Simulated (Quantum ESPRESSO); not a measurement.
# Magnetic state of FeNiPt2 from several starts

A self-consistent run ends on one state, which hangs on the start. Several orders of FeNiPt2 are started in Quantum ESPRESSO and their energies compared.

Method: PBE; plane waves with GBRV 1.5 PBE potentials, no spin-orbit coupling, in Quantum ESPRESSO 7.5.

## (1) Set-up

It takes space group P4/mmm (No. 123, tetragonal). The conventional cell has a = 3.858 Å, b = 3.858 Å, c = 3.640 Å, α = 90.00°, β = 90.00°, γ = 90.00°. Fe has 8 Pt at 2.65 Å and 4 Ni at 2.73 Å nearest. Nearest to Ni lie 8 Pt at 2.65 Å and 4 Fe at 2.73 Å. Nearest to Pt lie 4 Ni at 2.65 Å and 4 Fe at 2.65 Å and 4 Pt at 2.73 Å. Farther neighbours are not listed.

The cell comes from Materials Project 2023-11-01, a database of computed structures, and need not be the stable phase.

## (2) Start 1: ferro ++

The signs are those of the starting moments on the seeded atoms, the atoms that are given a moment.

pw.in reads:

```
&CONTROL
  calculation = 'scf'
  prefix = 'pwscf'
  outdir = './tmp'
  pseudo_dir = './pseudo'
  disk_io = 'nowf'
/
&SYSTEM
  ibrav = 0
  celldm(1) = 8
  nat = 4
  ntyp = 3
  ecutwfc = 40
  ecutrho = 280
  nbnd = 45
  occupations = 'smearing'
  smearing = 'fd'
  degauss = 0.00367493
  nspin = 2
  starting_magnetization(1) = 0.175
  starting_magnetization(2) = 0.0556
  starting_magnetization(3) = 0
/
&ELECTRONS
  conv_thr = 8d-09
  electron_maxstep = 150
  mixing_beta = 0.3
/
ATOMIC_SPECIES
Fe     55.8450 fe_pbe_v1.5.uspp.F.UPF
Ni     58.6934 ni_pbe_v1.4.uspp.F.UPF
Pt    195.0840 pt_pbe_v1.4.uspp.F.UPF
CELL_PARAMETERS alat
   0.9112999673155    0.0000000000000    0.0000000000000
   0.0000000000000    0.9112999673155    0.0000000000000
   0.0000000000000    0.0000000000000    0.8597373112944
ATOMIC_POSITIONS crystal
Fe      0.0000000000    0.0000000000    0.0000000000
Ni      0.5000000000    0.5000000000    0.0000000000
Pt      0.5000000000    0.0000000000    0.5000000000
Pt      0.0000000000    0.5000000000    0.5000000000
K_POINTS automatic
8 8 8 0 0 0
```

Started as:

```
OMP_NUM_THREADS=1 mpirun -n 2 pw.x -nk 2 -in pw.in > pw.out
```

The program printed:

```text
Program PWSCF v.7.5 starts

     Message from routine setup:
     using ibrav=0 with symmetry is DISCOURAGED, use correct ibrav instead

     K-points division:     npool     =       2
     Subspace diagonalization in iterative solution of the eigenvalue problem:

     G-vector sticks info
     --------------------
     sticks:   dense  smooth     PW     G-vecs:    dense   smooth      PW
     Sum        1185     673    213                28877    12499    2171

     Using Slab Decomposition

     bravais-lattice index     =            0
     lattice parameter (alat)  =       8.0000  a.u.
     unit-cell volume          =     365.5598 (a.u.)^3
     number of atoms/cell      =            4
     number of atomic types    =            3
     number of electrons       =        66.00
     number of Kohn-Sham states=           45
     kinetic-energy cutoff     =      40.0000  Ry
     charge density cutoff     =     280.0000  Ry
     scf convergence threshold =      8.0E-09
     mixing beta               =       0.3000
     number of iterations used =            8  plain     mixing
     Exchange-correlation=  SLA  PW   PBX  PBC
                           (   1   4   3   4   0   0   0)

     celldm(1)=   8.000000  celldm(2)=   0.000000  celldm(3)=   0.000000
     celldm(4)=   0.000000  celldm(5)=   0.000000  celldm(6)=   0.000000

     crystal axes: (cart. coord. in units of alat)
               a(1) = (   0.911300   0.000000   0.000000 )
               a(2) = (   0.000000   0.911300   0.000000 )
               a(3) = (   0.000000   0.000000   0.859737 )

     reciprocal axes: (cart. coord. in units 2 pi/alat)
               b(1) = (  1.097334  0.000000  0.000000 )
               b(2) = (  0.000000  1.097334  0.000000 )
               b(3) = (  0.000000  0.000000  1.163146 )

     PseudoPot. # 1 for Fe read from file:
     fe_pbe_v1.5.uspp.F.UPF
     Pseudo is Ultrasoft + core correction, Zval = 16.0
     Generated by new atomic code, or converted to UPF format
     Using radial grid of  861 points,  6 beta functions with:
                l(1) =   0
                l(2) =   0
                l(3) =   1
                l(4) =   1
                l(5) =   2
                l(6) =   2
     Q(r) pseudized with  8 coefficients,  rinner =    1.000   1.000   1.000
                                                       1.000   1.000

     PseudoPot. # 2 for Ni read from file:
     ni_pbe_v1.4.uspp.F.UPF
     Pseudo is Ultrasoft + core correction, Zval = 18.0
     Generated by new atomic code, or converted to UPF format
     Using radial grid of  865 points,  6 beta functions with:
                l(1) =   0
                l(2) =   0
                l(3) =   1
                l(4) =   1
                l(5) =   2
                l(6) =   2
     Q(r) pseudized with 10 coefficients,  rinner =    0.980   0.980   0.980
                                                       0.980   0.980

     PseudoPot. # 3 for Pt read from file:
     pt_pbe_v1.4.uspp.F.UPF
     Pseudo is Ultrasoft + core correction, Zval = 16.0
     Generated by new atomic code, or converted to UPF format
     Using radial grid of  985 points,  6 beta functions with:
                l(1) =   0
                l(2) =   0
                l(3) =   1
                l(4) =   1
                l(5) =   2
                l(6) =   2
     Q(r) pseudized with  8 coefficients,  rinner =    1.300   1.300   1.300
                                                       1.300   1.300

     atomic species   valence    mass     pseudopotential
     Fe               16.00    55.84500     Fe( 1.00)
     Ni               18.00    58.69340     Ni( 1.00)
     Pt               16.00   195.08400     Pt( 1.00)

     Starting magnetic structure
     atomic species   magnetization
     Fe              0.175
     Ni              0.056
     Pt              0.000

     16 Sym. Ops., with inversion, found

   Cartesian axes

     site n.     atom                  positions (alat units)
         1        Fe     tau(   1) = (   0.0000000   0.0000000   0.0000000  )
         2        Ni     tau(   2) = (   0.4556500   0.4556500   0.0000000  )
         3        Pt     tau(   3) = (   0.4556500   0.0000000   0.4298687  )
         4        Pt     tau(   4) = (   0.0000000   0.4556500   0.4298687  )

     number of k points=    75  Fermi-Dirac smearing, width (Ry)=  0.0037
                       cart. coord. in units 2pi/alat
        k(    1) = (   0.0000000   0.0000000   0.0000000), wk =   0.0019531
        k(    2) = (   0.0000000   0.0000000   0.1453932), wk =   0.0039062
        k(    3) = (   0.0000000   0.0000000   0.2907865), wk =   0.0039062
        k(    4) = (   0.0000000   0.0000000   0.4361797), wk =   0.0039062
        k(    5) = (   0.0000000   0.0000000  -0.5815730), wk =   0.0019531
        [... 70 further k-points ...]

     Dense  grid:    28877 G-vectors     FFT dimensions: (  40,  40,  40)

     Smooth grid:    12499 G-vectors     FFT dimensions: (  30,  30,  27)

     Check: negative core charge=   -0.000020
     Generating pointlists ...
     new r_m :   0.2584 (alat units)  2.0672 (a.u.) for type    1
     new r_m :   0.2584 (alat units)  2.0672 (a.u.) for type    2
     new r_m :   0.2584 (alat units)  2.0672 (a.u.) for type    3

     Initial potential from superposition of free atoms

     starting charge      62.0000, renormalised to      66.0000

     negative rho (up, down):  1.911E-01 1.912E-01
     Starting wfcs are   50 randomized atomic wfcs

     Self-consistent Calculation

     iteration #  1     ecut=    40.00 Ry     beta= 0.30
     Davidson diagonalization with overlap
     ethr =  1.00E-02,  avg # of iterations =  3.4

     negative rho (up, down):  1.793E-01 1.789E-01

     total energy              =   -1003.89111924 Ry
     estimated scf accuracy    <      34.36831031 Ry

     total magnetization       =     1.98 Bohr mag/cell
     absolute magnetization    =     2.03 Bohr mag/cell

     iteration #  2     ecut=    40.00 Ry     beta= 0.30
     Davidson diagonalization with overlap
     ethr =  1.00E-02,  avg # of iterations =  3.1

     negative rho (up, down):  1.775E-01 1.773E-01

     total energy              =   -1013.51872798 Ry
     estimated scf accuracy    <      46.95713119 Ry

     total magnetization       =     0.12 Bohr mag/cell
     absolute magnetization    =     0.19 Bohr mag/cell

     iteration #  3     ecut=    40.00 Ry     beta= 0.30
     Davidson diagonalization with overlap
     ethr =  1.00E-02,  avg # of iterations =  3.0

     negative rho (up, down):  1.749E-01 1.746E-01

     total energy              =   -1014.41242416 Ry
     estimated scf accuracy    <      11.90924635 Ry

     total magnetization       =     0.94 Bohr mag/cell
     absolute magnetization    =     1.07 Bohr mag/cell

     [... further iterations left out ...]

     iteration # 27     ecut=    40.00 Ry     beta= 0.30
     Davidson diagonalization with overlap
     ethr =  1.14E-09,  avg # of iterations =  2.0

     negative rho (up, down):  1.733E-01 1.658E-01

     total energy              =   -1015.07955948 Ry
     estimated scf accuracy    <       0.00000145 Ry

     total magnetization       =     4.85 Bohr mag/cell
     absolute magnetization    =     5.15 Bohr mag/cell

     iteration # 28     ecut=    40.00 Ry     beta= 0.30
     Davidson diagonalization with overlap
     ethr =  1.14E-09,  avg # of iterations =  1.2

     negative rho (up, down):  1.733E-01 1.657E-01

     total energy              =   -1015.07955972 Ry
     estimated scf accuracy    <       0.00000053 Ry

     total magnetization       =     4.85 Bohr mag/cell
     absolute magnetization    =     5.15 Bohr mag/cell

     iteration # 29     ecut=    40.00 Ry     beta= 0.30
     Davidson diagonalization with overlap
     ethr =  7.96E-10,  avg # of iterations =  1.0

     negative rho (up, down):  1.733E-01 1.657E-01

     total energy              =   -1015.07955976 Ry
     estimated scf accuracy    <          8.1E-09 Ry

     total magnetization       =     4.85 Bohr mag/cell
     absolute magnetization    =     5.15 Bohr mag/cell

     iteration # 30     ecut=    40.00 Ry     beta= 0.30
     Davidson diagonalization with overlap
     ethr =  1.23E-11,  avg # of iterations =  2.1

     negative rho (up, down):  1.733E-01 1.657E-01

     Magnetic moment per site  (integrated on atomic sphere of radius R)
     atom   1 (R=0.258)  charge= 14.6216  magn=  3.2387
     atom   2 (R=0.258)  charge= 16.9981  magn=  0.8598
     atom   3 (R=0.258)  charge= 13.7044  magn=  0.4187
     atom   4 (R=0.258)  charge= 13.7044  magn=  0.4187

     End of self-consistent calculation

     Number of k-points >= 100: set verbosity='high' to print the bands.

     the Fermi energy is    20.1794 ev

!    total energy              =   -1015.07955977 Ry
     estimated scf accuracy    <          3.9E-09 Ry
     smearing contrib. (-TS)   =      -0.00197541 Ry
     internal energy E=F+TS    =   -1015.07758436 Ry

     The total energy is F=E-TS. E is the sum of the following terms:
     one-electron contribution =    -373.36128193 Ry
     hartree contribution      =     236.19890043 Ry
     xc contribution           =    -178.70742022 Ry
     ewald contribution        =    -699.20778264 Ry

     total magnetization       =     4.85 Bohr mag/cell
     absolute magnetization    =     5.15 Bohr mag/cell

     convergence has been achieved in  30 iterations

=------------------------------------------------------------------------------=
   JOB DONE.
=------------------------------------------------------------------------------=
```

The job ended after 3 min (2 MPI ranks of Arm Neoverse V2, shared host; peak memory 0.38 GiB; 6.1 min of CPU time).

Spin moment in the atom's sphere by atom:

| atom | spin moment in the atom's sphere (μB) |
| --- | --- |
| Fe1 | 3.24 |
| Ni2 | 0.86 |
| Pt3 | 0.42 |
| Pt4 | 0.42 |

This step gave:

| Item | Value |
| --- | --- |
| smearing term TS | 0.02688 eV |
| magnetization | 4.852 μB |
| absolute magnetization | 5.149 μB |
| final state | ferromagnetic |

Spin density in the ac plane at fractional y = 0.000, with atoms of Fe and Pt within 0.2 Å of it.

Ten even steps from '_' (-0.1 e/Å³) to '@' (6.8 e/Å³), each cell a mean:
```
##==..__________________..++
--..______________________::
____________________________
____________________________
____________________________
____________________________
____________________________
____________________________
____________________________
____________________________
..________________________..
**--..__________________..==
@@**..__________________::##
```
Columns run along a (3.9 Å), rows up along c (3.6 Å). Atoms in or near the plane, at fractional coordinates: Fe at (0.00, 0.00), Pt at (0.50, 0.50).

Valence density in the ac plane at fractional y = 0.000, with atoms of Fe and Pt within 0.2 Å of it. It is the smooth field of the valence electrons, not physical close to the nuclei.

Values in e/Å³, 13 rows by 14 columns, each cell a mean:
```
21 14  3  1  0  0  0  0  0  0  0  1  6 17
 8  5  1  0  0  0  0  0  0  0  0  1  2  6
 1  1  0  0  0  1  1  1  1  0  0  0  1  1
 0  0  0  0  1  1  2  3  2  1  1  0  0  0
 0  0  0  1  1  4  6  7  6  3  1  0  0  0
 0  0  0  1  2  6  5  0  6  5  1  1  0  0
 0  0  0  1  2  6  3 -5  5  5  2  1  0  0
 0  0  0  1  2  5  7  6  7  3  1  0  0  0
 0  0  0  0  1  2  4  4  3  2  1  0  0  0
 1  1  0  0  0  1  1  1  1  1  0  0  0  1
 4  2  1  0  0  0  0  0  0  0  0  0  1  3
18 11  3  1  0  0  0  0  0  0  0  1  5 14
21 18  4  1  0  0  0  0  0  0  0  1  8 21
```
Columns run along a (3.9 Å), rows up along c (3.6 Å). Atoms in or near the plane, at fractional coordinates: Fe at (0.00, 0.00), Pt at (0.50, 0.50).

[end of part 1 of 2]

[Logs and program files are shortened in this print: banners, set-up blocks, solver, clock and traceback lines can be left out without a mark of their own.]

[Logs are printed without paths, hosts, clocks, repeated set-up lines and the standing remarks that a program may print on its own settings, such as how far it seeks lower states.]

[Hosts, paths, dates, database ids (printed as entryN), source tags and the programs' standing remarks are cut or masked in the printed files.]

[Where a cell is said to come from a database of computed structures, the database is the Materials Project.]
